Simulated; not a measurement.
# RbTe3Br (built on the sites of a database entry of RbIO3): relaxing the cell for a phonon run

Wanted: the relaxed cell of RbTe3Br (built on the sites of a database entry of RbIO3).

Program: an electronic-structure code. Level of theory: DFT PBEsol, scalar-relativistic, plane waves, PAW. Results are calculated unless marked as measured.

Most raw output is cut from this account.

The structure was built from a prototype and need not be the compound's stable phase.

### Step 1. The structure

It takes space group Pm-3m (No. 221, cubic). Conventional cell: a = 4.970 Å, b = 4.970 Å, c = 4.970 Å, α = 90.00°, β = 90.00°, γ = 90.00°. Nearest to Rb lie 12 Te at 3.51 Å and 8 Br at 4.30 Å. Nearest to Br lie 6 Te at 2.48 Å and 8 Rb at 4.30 Å. Nearest to Te lie 2 Br at 2.48 Å and 4 Rb at 3.51 Å. Farther neighbours and most contacts between anions are not listed.

As a file:

```cif
data_structure
_symmetry_space_group_name_H-M 'P 1'
_symmetry_Int_Tables_number 1
_cell_length_a 4.9697
_cell_length_b 4.9697
_cell_length_c 4.9697
_cell_angle_alpha 90.000
_cell_angle_beta 90.000
_cell_angle_gamma 90.000
_cell_volume 122.74
loop_
_atom_site_label
_atom_site_type_symbol
_atom_site_fract_x
_atom_site_fract_y
_atom_site_fract_z
_atom_site_occupancy
Rb1 Rb 0.00000 0.00000 0.00000 1
Br2 Br 0.50000 0.50000 0.50000 1
Te3 Te 0.50000 0.50000 0.00000 1
Te4 Te 0.00000 0.50000 0.50000 1
Te5 Te 0.50000 0.00000 0.50000 1
```

### Step 2. Probe on a coarse mesh

A quick single point on a coarse mesh tells whether the cell has a gap and how far it is from rest, which sets the k mesh and smearing that follow.

Contents of input.yaml:

```yaml
crystal:
  lattice:
    - [4.96972, 0.0, 0.0]
    - [0.0, 4.96972, 0.0]
    - [0.0, 0.0, 4.96972]
  atoms:
    - { symbol: Rb, position: [0.0, 0.0, 0.0] }
    - { symbol: Br, position: [0.5, 0.5, 0.5] }
    - { symbol: Te, position: [0.5, 0.5, 0.0] }
    - { symbol: Te, position: [0.0, 0.5, 0.5] }
    - { symbol: Te, position: [0.5, 0.0, 0.5] }
kpoints:
  mp_grid: { grid: [4, 4, 4] }
hamiltonian:
  xc: pbesol
scf:
  occupations: { method: gaussian, width: 0.1 }
output:
  forces: true
  stress: true
  eigenvalues: true
```

On the command line:

```bash
$ dft run input.yaml --threads 8 --pin off --max-ram 14336MiB --backend cpu --events-out ev --progress --plain --runs-dir out
```

The job ended after 0.68 s (8 threads of Arm Neoverse V2, shared host; peak memory 0.52 GiB).

Numbers from this step:

| Property | Result |
| --- | --- |
| pressure | 27.97 GPa |
| volume per atom | 24.55 Å³ |
| gap on the k-mesh | 0 eV |

The coarse mesh shows no gap and a pressure of 28.0 GPa.

### Step 3. Rough relaxation

The start is far from rest, so a relaxation with loose tolerances brings it close first.

Changes to input.yaml since step 2:

```diff
@@ -21 +21,6 @@
   eigenvalues: true
+relax:
+  adjacent_minimum: "off"
+  f_tol: 0.05
+  max_steps: 80
+  cell: { stress_tol: 0.5 }
```

Run time: 3.9 s. Hardware: 8 threads; peak memory 0.63 GiB; 24 s of CPU time.

The steps of the relaxation:

| step | energy less that of the first step (eV) | largest force component (eV/Å) | pressure (GPa) | volume (Å³) |
| --- | --- | --- | --- | --- |
| 1 | 0.0000 | 0.0000 | 27.97 | 122.74 |
| 2 | -2.2583 | 0.0000 | 12.27 | 141.58 |
| 3 | -3.1768 | 0.0000 | 3.97 | 160.79 |
| 4 | -3.3480 | 0.0000 | 0.67 | 173.23 |
| 5 | -3.3540 | 0.0000 | -0.05 | 176.57 |
| 6* | -3.3856 | 0.0000 | 0.35 | 176.57 |

Relaxation steps marked * repeat the geometry before them on a plane-wave basis chosen anew for their cell, so energy and pressure can jump there.

Forces are held to the 48 operations that the run works with; a distortion that breaks them can't arise in this run.

| cell as run | before | after | change |
| --- | --- | --- | --- |
| a (Å) | 4.970 | 5.610 | +12.9 % |
| b (Å) | 4.970 | 5.610 | +12.9 % |
| c (Å) | 4.970 | 5.610 | +12.9 % |
| volume (Å³/atom) | 24.55 | 35.31 | +43.9 % |

The relaxed structure:

```xyz
5
Lattice="5.6102 0.0000 0.0000 0.0000 5.6102 0.0000 0.0000 0.0000 5.6102" Properties=species:S:1:pos:R:3 pbc="T T T"
Rb    0.0000    0.0000    0.0000
Br    2.8051    2.8051    2.8051
Te    2.8051    2.8051    0.0000
Te    0.0000    2.8051    2.8051
Te    2.8051    0.0000    2.8051
```

This step gave:

| Quantity | Value |
| --- | --- |
| pressure | 0.3451 GPa |
| volume per atom | 35.31 Å³ |

In this step the volume went from 24.55 to 35.31 Å³/atom.

### Step 4. Bringing the structure to rest

Harmonic phonons are second derivatives at a point where the forces vanish, and they are wanted at zero stress, so atoms and cell are relaxed first.

input.yaml, the sections that differ from step 3:

```yaml
crystal:
  lattice:
    - [5.6101527209, 0.0, 0.0]
    - [0.0, 5.6101527209, 0.0]
    - [0.0, 0.0, 5.6101527209]
  atoms:
    - { symbol: Rb, position: [0.0, 0.0, 0.0] }
    - { symbol: Br, position: [0.5, 0.5, 0.5] }
    - { symbol: Te, position: [0.5, 0.5, 0.0] }
    - { symbol: Te, position: [0.0, 0.5, 0.5] }
    - { symbol: Te, position: [0.5, 0.0, 0.5] }
kpoints:
  mp_grid: { grid: [6, 6, 6] }
relax:
  adjacent_minimum: "off"
  f_tol: 0.005
  max_steps: 80
  cell: { stress_tol: 0.05 }
# hamiltonian, scf, output: as in step 3
```

Wall time 5 s (8 threads); peak memory 0.71 GiB; 35 s of CPU time.

Step by step:

| step | energy less that of the first step (eV) | largest force component (eV/Å) | pressure (GPa) | volume (Å³) |
| --- | --- | --- | --- | --- |
| 1 | 0.0000 | 0.0000 | 0.87 | 176.57 |
| 2 | -0.0128 | 0.0000 | 0.21 | 180.54 |
| 3 | -0.0135 | 0.0000 | 0.01 | 181.84 |
| 4* | -0.0141 | 0.0000 | 0.01 | 181.84 |

Relaxation steps marked * repeat the geometry before them on a plane-wave basis chosen anew for their cell, so energy and pressure can jump there.

Forces are held to the 48 operations that the run works with; a distortion that breaks them can't arise in this run.

| conventional cell, symmetrised | before | after | change |
| --- | --- | --- | --- |
| a (Å) | 5.610 | 5.665 | +1.0 % |
| b (Å) | 5.610 | 5.665 | +1.0 % |
| c (Å) | 5.610 | 5.665 | +1.0 % |
| volume (Å³/atom) | 35.31 | 36.37 | +3.0 % |

Numbers from this step:

```yaml
pressure: 0.01205 GPa
volume_per_atom: 36.37 Å³
```

In this step the volume went from 35.31 to 36.37 Å³/atom.

### Step 5. Tight relaxation

Phonons need a cell at rest on their own settings, so the relaxation is repeated with tight tolerances on forces and stress on the k mesh and occupations of the first response run.

Contents of input.yaml:

```yaml
crystal:
  lattice:
    - [5.6653518454, 0.0, 0.0]
    - [0.0, 5.6653518454, 0.0]
    - [0.0, 0.0, 5.6653518454]
  atoms:
    - { symbol: Rb, position: [0.0, 0.0, 0.0] }
    - { symbol: Br, position: [0.5, 0.5, 0.5] }
    - { symbol: Te, position: [0.5, 0.5, 0.0] }
    - { symbol: Te, position: [0.0, 0.5, 0.5] }
    - { symbol: Te, position: [0.5, 0.0, 0.5] }
kpoints:
  mp_grid: { grid: [6, 6, 6] }
hamiltonian:
  xc: pbesol
scf:
  occupations: { method: methfessel_paxton, width: 0.2 }
output:
  forces: true
  stress: true
  eigenvalues: true
relax:
  adjacent_minimum: "off"
  f_tol: 0.001
  max_steps: 60
  cell: { stress_tol: 0.01 }
```

The job ended after 5.1 s (8 threads; peak memory 0.71 GiB).

Little changed from the start: no atom moved by 0.005 Å and no cell edge by 0.1 %.

Numbers from this step:

* pressure: 1.66e-4 GPa
* volume per atom: 36.28 Å³

The forces vanish by symmetry and the pressure is 0.000 GPa, within the tolerances set. The cell now holds 36.28 Å³/atom.

### Step 6. Summary of results

```json
{
 "space group after relaxation (within 0.01 Å)": "Pm-3m",
 "lattice constant a": "5.661 Å",
 "lattice constant b": "5.661 Å",
 "lattice constant c": "5.661 Å",
 "volume per atom": "36.3 Å³"
}
```

**Reading.** The forces vanish by symmetry and the pressure is 0.000 GPa, within the tolerances set. The cell now holds 36.28 Å³/atom. The relaxation keeps the symmetry of its start, so it says nothing on stability against lower symmetry. Spin-orbit coupling is left out, which can matter for the heavy elements here. The starting cell was built on a prototype and not taken from a measurement, so the phase need not exist.

[Logs are printed without paths, hosts, clocks, repeated set-up lines and the standing remarks that a program may print on its own settings, such as how far it seeks lower states.]

[Hosts, paths, dates, database ids (printed as entryN), source tags and the programs' standing remarks are cut or masked in the printed files.]
